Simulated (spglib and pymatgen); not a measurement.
```cif
data_Cd18O54S18
_chemical_formula_sum 'Cd18 S18 O54'
_space_group_name_H-M_alt 'R-3 :H'
_space_group_IT_number 148
_space_group_name_Hall '-R 3'
_cell_length_a 13.58178
_cell_length_b 13.58178
_cell_length_c 8.48411
_cell_angle_alpha 90.000
_cell_angle_beta 90.000
_cell_angle_gamma 120.000
loop_
_atom_site_label
_atom_site_type_symbol
_atom_site_symmetry_multiplicity
_atom_site_Wyckoff_symbol
_atom_site_fract_x
_atom_site_fract_y
_atom_site_fract_z
_atom_site_occupancy
Cd1 Cd 18 f 0.11218 0.39886 0.07218 1
S1 S 18 f 0.15997 0.17504 0.19642 1
O1 O 18 f 0.38608 0.06526 0.19051 1
O2 O 18 f 0.09392 0.23997 0.21699 1
O3 O 18 f 0.17615 0.14703 0.36996 1
```

Q: Which lines does a powder of this crystal give with Cu Kα radiation (λ = 1.54184 Å)?

A: Simulated powder pattern, Cu Kα, λ = 1.54184 Å (kinematic, ideal powder, no thermal factors, no anomalous dispersion; the 30 strongest lines at most, above 1 %, up to 2θ = 90°):

```json
[
 {"2θ (°)": "12.87", "I/Imax (%)": "38", "hkl": "(1 0 -1 1)"},
 {"2θ (°)": "13.04", "I/Imax (%)": "82", "hkl": "(1 1 -2 0)"},
 {"2θ (°)": "22.58", "I/Imax (%)": "55", "hkl": "(3 -1 -2 1)+(2 1 -3 1)"},
 {"2θ (°)": "25.90", "I/Imax (%)": "41", "hkl": "(2 0 -2 2)"},
 {"2θ (°)": "26.25", "I/Imax (%)": "19", "hkl": "(2 2 -4 0)"},
 {"2θ (°)": "29.10", "I/Imax (%)": "100", "hkl": "(1 2 -3 2)+(3 -2 -1 2)"},
 {"2θ (°)": "29.33", "I/Imax (%)": "93", "hkl": "(4 -3 -1 1)+(1 3 -4 1)"},
 {"2θ (°)": "32.22", "I/Imax (%)": "28", "hkl": "(4 0 -4 1)"},
 {"2θ (°)": "34.35", "I/Imax (%)": "43", "hkl": "(1 1 -2 3)+(2 -1 -1 3)"},
 {"2θ (°)": "34.96", "I/Imax (%)": "45", "hkl": "(4 1 -5 0)+(1 4 -5 0)"},
 {"2θ (°)": "39.28", "I/Imax (%)": "21", "hkl": "(3 0 -3 3)+(0 3 -3 3)"},
 {"2θ (°)": "39.58", "I/Imax (%)": "55", "hkl": "(2 3 -5 2)+(5 -3 -2 2)"},
 {"2θ (°)": "42.02", "I/Imax (%)": "20", "hkl": "(2 4 -6 1)+(6 -4 -2 1)"},
 {"2θ (°)": "46.10", "I/Imax (%)": "9.6", "hkl": "(4 2 -6 2)+(6 -2 -4 2)"},
 {"2θ (°)": "47.86", "I/Imax (%)": "15", "hkl": "(5 -1 -4 3)+(1 4 -5 3)"},
 {"2θ (°)": "48.32", "I/Imax (%)": "11", "hkl": "(2 5 -7 0)+(5 2 -7 0)"},
 {"2θ (°)": "51.38", "I/Imax (%)": "8.3", "hkl": "(4 -3 -1 4)+(1 3 -4 4)"},
 {"2θ (°)": "51.97", "I/Imax (%)": "13", "hkl": "(7 -4 -3 2)+(3 4 -7 2)"},
 {"2θ (°)": "55.07", "I/Imax (%)": "25", "hkl": "(5 -2 -3 4)+(3 2 -5 4)"},
 {"2θ (°)": "55.63", "I/Imax (%)": "10", "hkl": "(7 -1 -6 2)+(6 1 -7 2)"},
 {"2θ (°)": "55.77", "I/Imax (%)": "41", "hkl": "(3 5 -8 1)+(8 -5 -3 1)"},
 {"2θ (°)": "57.17", "I/Imax (%)": "22", "hkl": "(0 6 -6 3)+(6 0 -6 3)"},
 {"2θ (°)": "58.20", "I/Imax (%)": "12", "hkl": "(1 2 -3 5)+(3 -2 -1 5)"},
 {"2θ (°)": "58.92", "I/Imax (%)": "21", "hkl": "(5 2 -7 3)+(7 -5 -2 3)"},
 {"2θ (°)": "59.14", "I/Imax (%)": "9.2", "hkl": "(8 -3 -5 2)+(5 3 -8 2)"},
 {"2θ (°)": "59.32", "I/Imax (%)": "12", "hkl": "(7 1 -8 0)+(1 7 -8 0)"},
 {"2θ (°)": "65.30", "I/Imax (%)": "9.9", "hkl": "(4 3 -7 4)+(7 -3 -4 4)"},
 {"2θ (°)": "65.93", "I/Imax (%)": "11", "hkl": "(9 -7 -2 1)+(2 7 -9 1)"},
 {"2θ (°)": "83.77", "I/Imax (%)": "8.7", "hkl": "(9 -1 -8 4)+(8 1 -9 4)"},
 {"2θ (°)": "87.00", "I/Imax (%)": "9.1", "hkl": "(4 7 -11 3)+(11 -7 -4 3)"}
]
```

Coordinates from mp-18634 of the Materials Project (computed, not measured). By spglib and pymatgen, symprec 0.01 Å.
